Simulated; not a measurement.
Energy from pressure between two volumes: MgF2 (Cmm2, 6 atoms in the cell)

```xyz
6
Lattice="4.5969 0.0000 0.0000 0.0000 4.5969 0.0000 0.0000 0.0000 3.0347" Properties=species:S:1:pos:R:3 pbc="T T T"
Mg     0.0000     0.0000     0.0500
Mg     2.2984     2.2984     1.5174
F      1.3929     1.3929     0.0000
F      3.6913     0.9056     1.5174
F      0.9056     3.6913     1.5174
F      3.2040     3.2040     0.0000
```

Computed with PBE, PAW files (plane waves).

Settings: basis.ecutwfc = 74.2 Ry; kpoints.mp_grid.grid = 5 5 7; hamiltonian.xc = pbe; hamiltonian.pseudopotentials = {kind: paw} (the program's default PAW files); scf.occupations.method = fermi_dirac; scf.occupations.width = 0.0037 Ry. This cutoff ends a ladder whose last two steps agree within 1 meV/atom.

The second cell is the first with its lattice scaled by 0.98, at the same fractional positions.

The starting cell has typed, rounded lattice constants, without a prior relaxation at this level. Its lattice was rescaled by up to half a per cent. One atom was moved a little off its site on purpose. The program's pressure includes its estimate of the finite-basis (Pulay) stress.

| cell | volume (Å³/atom) | pressure (GPa) | F less the first cell's (meV/atom) |
|---|---|---|---|
| first | 10.6881 | 6.82 | 0.00 |
| second | 10.0596 | 15.18 | ? |

### Question
Estimate the energy of the second cell from the pressures, and the bulk modulus between the two volumes.

### Answer
With P = −dF/dV, the trapezoid gives ΔF ≈ −(P₁ + P₂)/2 · ΔV = −(11.000 GPa) · (-0.6285 Å³) = 43.15 meV/atom (1 eV/Å³ = 160.22 GPa). The modulus at fixed fractional positions is B = −ΔP/Δln V = 138 GPa, a mean over the interval; zero pressure lies outside it, so this is not the modulus at equilibrium. P(V) is curved, so the trapezoid lies high by about |ΔV|³·B·(1 + B′)/(12·V̄²) = 0.83 meV/atom for an assumed B′ = 4, which leaves 42.32 meV/atom. The runs gave 42.33 meV/atom, a miss of 0.01 meV/atom. Cases were kept where this miss is small, so the page shows the method and is no test of it.

Left out of this page: 15 runs of the series outside the window shown, repeating another row's setting, or not comparable.

Keys are those of the program.
